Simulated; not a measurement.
How far to go with the k-point mesh: Si (R-3m, 2 atoms in the cell)

```
Si
1.0
    0.00000     2.70735     2.70735
    2.70735     0.00000     2.70735
    2.70735     2.70735     0.00000
Si
2
Direct
  0.00533   0.00533   0.00533
  0.25000   0.25000   0.25000
```

Computed with PBEsol, default PAW files made with PBE (plane waves).

Base settings: basis.ecutwfc = 30.9 Ry; kpoints.mp_grid.grid = 8 8 8; hamiltonian.xc = pbesol; hamiltonian.pseudopotentials = {kind: paw} (the program's default PAW files); scf.occupations.method = fermi_dirac; scf.occupations.width = 0.0007 Ry.

The second cell is the first with its lattice scaled by 0.98.

Only quantities that move along the ladder and can be compared are tabulated.

The count of work is k-points × plane waves × bands × iterations; it is no time. 

The starting cell has typed, rounded lattice constants, without a prior relaxation at this level. Its lattice was rescaled by up to half a per cent. One atom was moved a little off its site on purpose. The program's pressure includes its estimate of the finite-basis (Pulay) stress.

```tsv
kpoints.mp_grid.grid	free energy less the last step's (meV/atom)	energy of the compressed cell less the first (meV/atom)	pressure (GPa)	largest difference of a force vector from the last step's (eV/Å)	gap on the mesh (eV)	count of work / last
2 2 2	1322.17	95.82	9.24	0.210	0.198	0.0035
3 3 3	324.11	48.20	3.18	0.067	0.407	0.0052
4 4 4	99.93	37.00	1.78	0.026	0.335	0.011
5 5 5	34.70	33.41	1.34	0.011	0.294	0.016
6 6 6	13.05	32.14	1.18	0.005	0.356	0.028
7 7 7	5.21	31.66	1.13	0.002	0.288	0.038
8 8 8	2.17	31.49	1.11	0.001	0.342	0.056
9 9 9	0.94	31.41	1.11	0.001	0.296	0.074
10 10 10	0.42	31.38	1.10	0.000	0.304	0.10
11 11 11	0.19	31.38	1.10	0.000	0.306	0.13
12 12 12	0.09	31.37	1.10	0.000	0.292	0.16
14 14 14	0.02	31.37	1.10	0.000	0.290	0.25
15 15 15	0.01	31.37	1.10	0.000	0.304	0.30
17 17 17	0.00	31.37	1.10	0.000	0.295	0.42
18 18 18	0.00	31.37	1.10	0.000	0.297	0.50
20 20 20	0.00	31.37	1.10	0.000	0.302	0.68
23 23 23	0.00	31.37	1.10	0.000	0.292	1.0
```

Coarsest kpoints.mp_grid.grid that holds the free energy within 2 meV/atom of the last step, with all finer ones: 9 9 9, at 0.074 of the last step's count of work; the step before is off by 2.2 meV/atom.

Coarsest kpoints.mp_grid.grid that holds the forces within 0.02 eV/Å of the last step, with all finer ones: 5 5 5, at 0.016 of the last step's count of work; the step before is off by 0.026 eV/Å.

Coarsest kpoints.mp_grid.grid that holds the pressure within 0.05 GPa of the last step, with all finer ones: 7 7 7, at 0.038 of the last step's count of work; the step before is off by 0.08 GPa.

The energy difference between the two cells stays within 1 meV/atom of the last step's from 6 6 6 on, the total only from 9 9 9 on: much of the error is common to both cells and cancels.

The gap on the mesh jumps up and down from mesh to mesh; it is no smooth measure of convergence.

Keys are those of the program.
